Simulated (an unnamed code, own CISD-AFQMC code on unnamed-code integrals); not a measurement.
H2OSi, SMILES `O[SiH]` (lower singlet; H–O–Si–H torsion 180°) (charge 0, multiplicity 1). This singlet lies 1.74 eV below the relaxed triplet at the level composite: frozen-core CCSD(T) with HF/cc-pVQZ and the correlation energy extrapolated as X^-3 from cc-pVTZ and cc-pVQZ, plus phaseless AFQMC minus CCSD(T) in cc-pVTZ // PBE0-D3(BJ)/def2-TZVP (unnamed code).

Z-matrix (Å, degrees):
```
O
H 1 0.9610
Si 1 1.6571 2 114.07
H 3 1.5317 1 94.49 2 179.89
```
Charge 0, spin multiplicity 1.

Frozen-core correlation energies in cc-pVDZ at a geometry from PBE0-D3(BJ)/def2-TZVP, on an HF energy of -364.94474 Ha (<S^2> = 0.00, restricted and unstable towards unrestricted orbitals). Wave-function levels are from the unnamed code, the walk from an own CISD-AFQMC code on the unnamed code integrals (time step 0.005/Ha, trial state from CCSD amplitudes, largest double 0.09).

| level | correlation energy (mHa) |
|---|---|
| MP2 | -274.9 |
| CCSD | -298.6 |
| CCSD(T) | -305.8 |
| CCSDTQ | -307.2 |

### Question
What correlation energy does phaseless AFQMC give, and where does it lie among these levels?

### Answer
-307.1 ± 0.4 mHa (one standard error). AFQMC minus each level: MP2 -32.2 mHa, CCSD -8.5 mHa, CCSD(T) -1.3 mHa, CCSDTQ +0.2 mHa.
